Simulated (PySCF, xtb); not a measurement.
C3H5NO, SMILES N#CCCO.

xtb with GFN2-xTB at its own geometry gives an orbital gap of 5.87 eV and a dipole moment of 3.36 D.

The structure is a stationary point at PBE0-D3(BJ)/def2-SVP. The values are those of a single conformer.

**Question.** What does ωB97X/def2-TZVP (PySCF) give? (The exact figures need the calculation; the answer reports its results.)

**Answer.** gap 13.53 eV (levels -11.13 and 2.40 eV), dipole 3.60 D.
